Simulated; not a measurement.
# Changed inputs in constrained RPA: Rb2TcCl6 (started from the K2PtCl6 type) (Fm-3m)

Wanted: the sensitivity and cost of U and J for Rb2TcCl6 (started from the K2PtCl6 type) (Fm-3m).

Main program and level: unnamed code; constrained RPA on LDA, plane waves, PAW.

The structure was built from a prototype and need not be the compound's stable phase.

## Step 1: Starting point

Symmetry: Fm-3m, No. 225, cubic system. The conventional cell has a = 9.473 Å, b = 9.473 Å, c = 9.473 Å, α = 90.00°, β = 90.00°, γ = 90.00°. Nearest to Rb lie 12 Cl at 3.35 Å. Tc has 6 Cl at 2.32 Å nearest. Nearest to Cl lie 1 Tc at 2.32 Å and 4 Rb at 3.35 Å. Farther neighbours and most contacts between anions are not listed.

The structure was relaxed with LDA. The structure type comes from a generator and need not be one that this composition takes. The structure was generated from a model, not taken from a measurement. The runs that relaxed it are not among those shown. The program's search for lower electronic states was switched off, so nothing shows that the state found is the lowest. The default PAW set here is soft_2. Its files were made with PBE.

## Step 2: Base: Tc t2g, bands v2 to c1, 2×2×2 mesh, medium accuracy

Constrained RPA screens the interaction with every transition except those inside the target bands, which a later many-body model would treat itself.

Contents of input.yaml:

```yaml
crystal:
  lattice:
    - [4.73674779, 0.0, 4.73674779]
    - [4.73674779, 4.73674779, 0.0]
    - [0.0, 4.73674779, 4.73674779]
  atoms:
    - { symbol: Rb, position: [0.25, 0.25, 0.25] }
    - { symbol: Rb, position: [0.75, 0.75, 0.75] }
    - { symbol: Tc, position: [0.0, 0.0, 0.0] }
    - { symbol: Cl, position: [0.2444927, 0.2444927, 0.7555073] }
    - { symbol: Cl, position: [0.7555073, 0.7555073, 0.2444927] }
    - { symbol: Cl, position: [0.2444927, 0.7555073, 0.2444927] }
    - { symbol: Cl, position: [0.7555073, 0.2444927, 0.7555073] }
    - { symbol: Cl, position: [0.7555073, 0.2444927, 0.2444927] }
    - { symbol: Cl, position: [0.2444927, 0.7555073, 0.7555073] }
kpoints:
  mp_grid: { grid: [4, 4, 4] }
hamiltonian:
  xc: lda
scf:
  occupations: { method: gaussian, width: 0.08 }
  n_extra_bands: 19
  max_iter: 150
  lower_state_search: "off"
output:
  crpa:
    kmesh: [2, 2, 2]
    target_bands: [v2, c1]
    projections: [{ species: Tc, l: d, shell: 4, orbitals: [dxz, dyz, dxy] }]
  local_orbitals:
    kmesh: [4, 4, 4]
    orbitals: [{ species: Tc, l: d, shell: 4, orbitals: [dxz, dyz, dxy] }]
    window: { bands: [v2, c1] }
    seedname: lo
```

Started as:

```sh
> dft run input.yaml --threads 4 --pin off --max-ram 14745MiB --backend cpu --events-out ev --progress --plain --runs-dir out
```

Numbers of over 12 decimals in the logs are rounded to 6 here.

The program printed:

```text
scf.n_extra_bands = 19 over 38 filled bands (N_el = 75.0): the run solves 57 bands
Engine: dft, aarch64-unknown-linux-gnu
Pseudopotentials: kind: paw
Pseudopotential: Rb, paw, valence charge 9, recommended cutoff 420 eV (normal), Rb.paw
Pseudopotential: Tc, paw, valence charge 15, recommended cutoff 500 eV (normal), Tc.paw
Pseudopotential: Cl, paw, valence charge 7, recommended cutoff 420 eV (normal), Cl.paw
Functional definition: SPW92
  exchange = slater_x
  correlation = pw_c
Crystal: 9 atoms, lattice volume = 212.555 Å³
Basis set: ecut = 500 eV, 5329 PW (Γ)
Bands: 57, of which v1, the nominal top of the filled ones, is band 38 counted from 1 (37 counted from 0)
Symmetry: 48 space group operations
Space group: Fm-3m (ITA 225), of the structure as read, at distance tolerance 6.0e-5 Å
k-points: 8 of 64
Non-local potential: Rb, projectors of the file, l = 0: 3, l = 1: 2, l = 2: 2
Non-local potential: Tc, projectors of the file, l = 0: 3, l = 1: 3, l = 2: 2, l = 3: 2
Non-local potential: Cl, projectors of the file, l = 0: 2, l = 1: 2, l = 2: 2
PAW form: soft (Blöchl's): semilocal exchange-correlation on the pseudo side does not see the compensation charge
PAW frozen core: Rb, regenerated for the run's functional, and the local potential with it (the file was generated under x = pbe(κ = 0.804, μ = 0.219515), c = pbe(β = 0.066725))
PAW frozen core: Tc, regenerated for the run's functional, and the local potential with it (the file was generated under x = pbe(κ = 0.804, μ = 0.219515), c = pbe(β = 0.066725))
PAW frozen core: Cl, regenerated for the run's functional, and the local potential with it (the file was generated under x = pbe(κ = 0.804, μ = 0.219515), c = pbe(β = 0.066725))
PAW one-centre angular grid: Rb, 110 points (default); XC on 64 Gauss nodes
PAW one-centre angular grid: Tc, 590 points (default); XC on 64 Gauss nodes
PAW one-centre angular grid: Cl, 110 points (default); XC on 64 Gauss nodes
Initial density: superposition of atomic densities (chi_scale 0.1, normalization cell, long waves kept (reshape's long-wave potential 0.00 eV rms))
Initial wavefunctions: pseudopotential atomic-orbital guess
Functional: x = slater, c = lda
SCF iter   1: F=—  HF=-17905.467301 eV  |F-HF|=—  |Δ(HF+E_count)|=         —  Δρ=8.72e-2  dr2=3.97e1  ethr=3.10e-3  ⟨swp⟩=6.9  Hψ=2059  notcnv=0  defer=42
preconditioner: auto → Kerker (q_TF=auto, 2.293 Å⁻¹)  [metal: Δε(μ)=0.024 eV  Ē_g=12.945 eV  σ=0.080 eV  W_gap=0.16  n_scr=50 (ndim 8)  ℏωp=20.2 eV  f_vac=0.000  D(μ)=12.81/eV (n_scr^D=136)]
SCF iter   2: F=—  HF=-17901.600745 eV  |F-HF|=—  |Δ(HF+E_count)|=    3.87e0  Δρ=4.68e-2  dr2=1.30e1  ethr=3.10e-3  ⟨swp⟩=3.4  Hψ=792  notcnv=0  defer=90
[...]
SCF iter   8: F=—  HF=-17898.892454 eV  |F-HF|=—  |Δ(HF+E_count)|=   3.11e-5  Δρ=5.49e-5  dr2=1.68e-5  ethr=3.38e-7  ⟨swp⟩=2.0  Hψ=529  notcnv=0  defer=90
SCF iter   9: F=—  HF=-17898.892453 eV  |F-HF|=—  |Δ(HF+E_count)|=   3.47e-7  Δρ=3.34e-5  dr2=5.28e-6  ethr=2.24e-8  ⟨swp⟩=1.0  Hψ=456  notcnv=0  defer=90
SCF iter  10: F=-17898.892453 eV  HF=-17898.892453 eV  |F-HF|=1.66e-9  |Δ(HF+E_count)|=   6.96e-7  Δρ=3.50e-6  dr2=2.93e-8  ethr=1.33e-10  ⟨swp⟩=15.8  Hψ=2855  notcnv=0
SCF 1 converged in 10 iterations: F = -17898.892453 eV  dr2 = 2.93e-8
[...]
NSCF: frozen V_eff on 11 k-points
NSCF: frozen V_eff on 3 k-points
[...]
cRPA screening: q 1/8
cRPA screening: q 2/8
cRPA screening: q 6/8 (q-point 4)
SCF converged after 10 iterations
Free energy (F): -17898.892453 eV
Harris-Foulkes:  -17898.892453 eV  (|F-HF|=1.66e-9)
Internal energy: -17898.852368 eV  (E = F + TS)
E sigma→0 (E₀):  -17898.872410 eV
Entropy (-TS):   -0.040085 eV (-4.454 meV/atom)
Fermi energy:    5.568408 eV
--- Per-component energies (eV) ---
  E_band       = -474.490182
  E_kinetic    = 1976.850781
  E_local      = -4853.044022  (includes V_loc(G=0)·N_el)
  E_nonlocal   = 830.076320
  E_hartree    = 1529.878367
  E_xc         = -1130.969728
  E_vxc        = -1295.065192  (∫ρ·V_xc dr)
  E_paw        = -11962.091354  (= ΣΔE_a)
  E_vpaw       = -193.070422  (= ΣTr[D̂ρ^β])
  E_aug_tail   = 0.000249  (compensation charges beyond the density's cutoff)
  E_ewald      = -4291.750171
  E_core_change = 2.197190  (= ΣΔE_core)
  E_smearing   = -0.040085  (= −TS)
  E_closure    = 0.000000  (closes the sum)
  Σ components = -17898.892453   (vs F -17898.892453, Δ=0.00e0)
--- Band table (eV; the first three rows and the last of 8) ---
  k-point 0: bands = [... 34 lower, 4.0876, 4.0876, 5.2591, 5.2591, 5.2591, 8.7770, 8.7770, 9.9574, ... 15 higher]
  k-point 1: bands = [... 34 lower, 3.8134, 3.9290, 5.3639, 5.4421, 5.4421, 8.5579, 8.5579, 10.6366, ... 15 higher]
  k-point 2: bands = [... 34 lower, 3.6991, 3.6991, 5.4176, 5.5671, 5.5671, 8.3860, 8.3860, 11.5864, ... 15 higher]
  k-point 7: bands = [... 34 lower, 3.6447, 3.6447, 5.5579, 5.5579, 5.8919, 7.8587, 8.4873, 12.6551, ... 15 higher]
--- cRPA (band scheme, projected local orbitals): target bands 37..39 (1-based), 3 Wannier function(s), 2×2×2 mesh, 78 bands' worth read of 83 solved, ecut_chi 136.0 eV, v(q+G=0) probe_charge, pair densities all_electron ---
  bands read: the sum over 78 bands ends inside a degenerate multiplet in 4 slots, whose members it reads at an even weight; the widest, k=0: bands 77 to 79 (counted from 1) at 2/3 each
  χ-basis size per q: N_G = 749..778
  window electrons = 3.0000, filled by tetrahedron_uncorrected; constrained ε̄⁻¹(q = 0, 0) head = 0.245810; min gauge Gram eig = 0.6418
  Kanamori averages over each shell's own Wannier functions (sites counted from 0, functions from 1):
    Site 2, 4D, 3 of 5 d orbitals (Wannier functions 1, 2, 3; wannier90's mr 2, 3, 5):
      screened: U = 3.0348 eV, U' = 2.4609 eV, J = 0.2444 eV
      screened, to within: U = 6.0e-3 eV, U' = 6.0e-3 eV, J = 3.6e-4 eV
      bare: V = 10.8401 eV, V' = 9.9927 eV, J = 0.3524 eV
  Hermiticity witness max|P − P†| over intra, direct and exchange elements: 3.55e-15 eV (screened), 8.10e-27 eV (bare)
  Reality witness max|Im| over intra, direct and exchange elements: 3.94e-17 eV (screened), 1.47e-16 eV (bare)
```

Run time: 23 s. Hardware: 4 threads of Arm Neoverse V2, shared host; peak memory 1.1 GiB; 86 s of CPU time.

In the SCF lines HF is the Harris–Foulkes energy and dr2 the Hartree energy of the density residual, in eV; the loop may stop once dr2 is under the threshold and the program's other checks hold. Hψ counts applications of the Hamiltonian.

This step gave:

```
U                                                 : 3.035 eV
U prime (inter-orbital)                           : 2.461 eV
J                                                 : 0.2444 eV
bare V                                            : 10.84 eV
bare J                                            : 0.3524 eV
stated bound on U                                 : 0.005979 eV
U over bare V                                     : 0.2800
electrons in the window                           : 3.000
head of the constrained inverse dielectric matrix : 0.2458
least eigenvalue of the projection's overlap      : 0.6418
target functions                                  : 3
bands in the sums                                 : 78
r.m.s. miss of the model bands                    : 0.002821 eV
width of the target bands                         : 0.7515 eV
weight of the projected orbitals in the window    : 0.6777
```

On the Tc t2g shell, screening brings the on-site interaction from 10.8 eV down to U = 3.03 eV.

## Step 3: Changed: 4×4×4 mesh

Edit input.yaml of step 2 so:

```diff
@@ -26,9 +26,4 @@
   crpa:
-    kmesh: [2, 2, 2]
+    kmesh: [4, 4, 4]
     target_bands: [v2, c1]
     projections: [{ species: Tc, l: d, shell: 4, orbitals: [dxz, dyz, dxy] }]
-  local_orbitals:
-    kmesh: [4, 4, 4]
-    orbitals: [{ species: Tc, l: d, shell: 4, orbitals: [dxz, dyz, dxy] }]
-    window: { bands: [v2, c1] }
-    seedname: lo
```

The program printed:

```text
[...]
Crystal: 9 atoms, lattice volume = 212.555 Å³
Basis set: ecut = 500 eV, 5329 PW (Γ)
Bands: 57, of which v1, the nominal top of the filled ones, is band 38 counted from 1 (37 counted from 0)
Symmetry: 48 space group operations
[...]
k-points: 8 of 64
[...]
SCF iter   1: F=—  HF=-17905.467301 eV  |F-HF|=—  |Δ(HF+E_count)|=         —  Δρ=8.72e-2  dr2=3.97e1  ethr=3.10e-3  ⟨swp⟩=6.9  Hψ=2059  notcnv=0  defer=42
[...]
SCF iter  10: F=-17898.892453 eV  HF=-17898.892453 eV  |F-HF|=1.66e-9  |Δ(HF+E_count)|=   6.96e-7  Δρ=3.50e-6  dr2=2.93e-8  ethr=1.33e-10  ⟨swp⟩=15.8  Hψ=2855  notcnv=0
SCF 1 converged in 10 iterations: F = -17898.892453 eV  dr2 = 2.93e-8
[...]
NSCF: frozen V_eff on 8 k-points
[...]
cRPA screening: q 1/64
cRPA screening: q 2/64
cRPA screening: q 10/64 (q-point 3)
cRPA screening: q 14/64 (q-point 6)
cRPA screening: q 20/64 (q-point 7)
cRPA screening: q 44/64 (q-point 8)
cRPA screening: q 56/64 (q-point 11)
cRPA screening: q 59/64 (q-point 28)
SCF converged after 10 iterations
Free energy (F): -17898.892453 eV
[...]
Internal energy: -17898.852368 eV  (E = F + TS)
E sigma→0 (E₀):  -17898.872410 eV
Entropy (-TS):   -0.040085 eV (-4.454 meV/atom)
Fermi energy:    5.568408 eV
[...]
--- Band table (eV; the first three rows and the last of 8) ---
  k-point 0: bands = [... 34 lower, 4.0876, 4.0876, 5.2591, 5.2591, 5.2591, 8.7770, 8.7770, 9.9574, ... 15 higher]
  k-point 1: bands = [... 34 lower, 3.8134, 3.9290, 5.3639, 5.4421, 5.4421, 8.5579, 8.5579, 10.6366, ... 15 higher]
  k-point 2: bands = [... 34 lower, 3.6991, 3.6991, 5.4176, 5.5671, 5.5671, 8.3860, 8.3860, 11.5864, ... 15 higher]
  k-point 7: bands = [... 34 lower, 3.6447, 3.6447, 5.5579, 5.5579, 5.8919, 7.8587, 8.4873, 12.6551, ... 15 higher]
[...]
χ-basis size per q: N_G = 744..778
[...]
Site 2, 4D, 3 of 5 d orbitals (Wannier functions 1, 2, 3; wannier90's mr 2, 3, 5):
      screened: U = 2.9000 eV, U' = 2.3445 eV, J = 0.2360 eV
      screened, to within: U = 5.5e-3 eV, U' = 5.5e-3 eV, J = 3.3e-4 eV
      bare: V = 10.5274 eV, V' = 9.6969 eV, J = 0.3425 eV
[...]
```

Elapsed: 3.6 min, on 4 threads; peak memory 1.5 GiB; 14 min of CPU time.

Numbers from this step:

```
U                                                 : 2.900 eV
U prime (inter-orbital)                           : 2.344 eV
J                                                 : 0.2360 eV
bare V                                            : 10.53 eV
bare J                                            : 0.3425 eV
stated bound on U                                 : 0.005469 eV
U over bare V                                     : 0.2755
electrons in the window                           : 3.000
head of the constrained inverse dielectric matrix : 0.2854
least eigenvalue of the projection's overlap      : 0.6418
target functions                                  : 3
bands in the sums                                 : 78
width of the target bands                         : 0.7515 eV
weight of the projected orbitals in the window    : 0.6777
```

On the Tc t2g shell, screening brings the on-site interaction from 10.5 eV down to U = 2.90 eV.

## Step 4: Changed: accuracy high

Edit input.yaml of step 3 so:

```diff
@@ -26,4 +26,5 @@
   crpa:
-    kmesh: [4, 4, 4]
+    kmesh: [2, 2, 2]
     target_bands: [v2, c1]
     projections: [{ species: Tc, l: d, shell: 4, orbitals: [dxz, dyz, dxy] }]
+    accuracy: high
```

The program printed:

```text
[...]
Crystal: 9 atoms, lattice volume = 212.555 Å³
Basis set: ecut = 500 eV, 5329 PW (Γ)
Bands: 57, of which v1, the nominal top of the filled ones, is band 38 counted from 1 (37 counted from 0)
Symmetry: 48 space group operations
[...]
k-points: 8 of 64
[...]
k-point 7: bands = [... 34 lower, 3.6447, 3.6447, 5.5579, 5.5579, 5.8919, 7.8587, 8.4873, 12.6551, ... 15 higher]
[...]
χ-basis size per q: N_G = 749..778
[...]
Site 2, 4D, 3 of 5 d orbitals (Wannier functions 1, 2, 3; wannier90's mr 2, 3, 5):
      screened: U = 3.0355 eV, U' = 2.4615 eV, J = 0.2444 eV
      screened, to within: U = 3.5e-4 eV, U' = 3.5e-4 eV, J = 3.4e-5 eV
      bare: V = 10.8401 eV, V' = 9.9927 eV, J = 0.3524 eV
[...]
[key lines of the parts left out:]
SCF converged after 10 iterations
Free energy (F): -17898.892453 eV
Fermi energy:    5.568408 eV
```

It took 37 s on 4 threads; peak memory 1.2 GiB; 2.3 min of CPU time.

Numbers from this step:

| Quantity | Value |
| --- | --- |
| U | 3.036 eV |
| U prime (inter-orbital) | 2.462 eV |
| J | 0.2444 eV |
| bare V | 10.84 eV |
| bare J | 0.3524 eV |
| stated bound on U | 3.50e-4 eV |
| U over bare V | 0.2800 |
| electrons in the window | 3.000 |
| head of the constrained inverse dielectric matrix | 0.2459 |
| least eigenvalue of the projection's overlap | 0.6418 |
| target functions | 3 |
| bands in the sums | 78 |
| width of the target bands | 0.7515 eV |
| weight of the projected orbitals in the window | 0.6777 |

On the Tc t2g shell, screening brings the on-site interaction from 10.8 eV down to U = 3.04 eV.

## Step 5: Changed: sums over states on smooth products

Edit input.yaml of step 4 so:

```diff
@@ -29,2 +29,5 @@
     projections: [{ species: Tc, l: d, shell: 4, orbitals: [dxz, dyz, dxy] }]
-    accuracy: high
+    accuracy: sum_over_states
+    pair_densities: pseudo
+    n_empty_bands: 76
+    ecut_chi: 136
```

The program printed:

```text
[...]
Crystal: 9 atoms, lattice volume = 212.555 Å³
Basis set: ecut = 500 eV, 5329 PW (Γ)
Bands: 57, of which v1, the nominal top of the filled ones, is band 38 counted from 1 (37 counted from 0)
Symmetry: 48 space group operations
[...]
k-points: 8 of 64
[...]
χ-basis size per q: N_G = 749..778
[...]
U and J over all bands: no bound (output.crpa.accuracy: sum_over_states); those below are of the sums over the bands read on the sphere of ecut_chi alone
[...]
Site 2, 4D, 3 of 5 d orbitals (Wannier functions 1, 2, 3; wannier90's mr 2, 3, 5):
      screened: U = 3.1846 eV, U' = 2.4893 eV, J = 0.2909 eV
      bare: V = 10.8401 eV, V' = 9.9927 eV, J = 0.3524 eV
[...]
[key lines of the parts left out:]
SCF converged after 10 iterations
Free energy (F): -17898.892453 eV
Fermi energy:    5.568408 eV
```

Run time: 5.9 s. Hardware: 4 threads; peak memory 0.71 GiB.

This variant gives U = 3.18 eV against 3.03 eV. It is a finite sum over empty states with no bound on its error and stays out of the table below.

## Step 6: Changed: orbitals of another atom

Edit input.yaml of step 5 so:

```diff
@@ -28,6 +28,2 @@
     target_bands: [v2, c1]
-    projections: [{ species: Tc, l: d, shell: 4, orbitals: [dxz, dyz, dxy] }]
-    accuracy: sum_over_states
-    pair_densities: pseudo
-    n_empty_bands: 76
-    ecut_chi: 136
+    projections: [{ species: Cl, l: p }]
```

The program printed:

```text
Error: invalid value for `output.crpa.projections`: 18 orbital(s) selected but the target window spans 3 band(s); name one orbital per band of it
```

Elapsed: 0.1 s, on 4 threads; peak memory 0.077 GiB.

The run ended with an error.

The program's message: “Error: invalid value for `output.crpa.projections`: 18 orbital(s) selected but the target window spans 3 band(s); name one orbital per band of it”

The fault put into this input: trial orbitals that do not match the target bands.

[end of part 1 of 2]

[Paths, hosts, dates, memory and timing lines, banners, echoed tables and standing remarks are left out of the program output.]

[Logs are printed without paths, hosts, clocks, repeated set-up lines and the standing remarks that a program may print on its own settings, such as how far it seeks lower states.]

[Runs of the session that timed out or met a known fault of the program may be left out.]

[Hosts, paths, dates, database ids (printed as entryN), source tags and the programs' standing remarks are cut or masked in the printed files.]
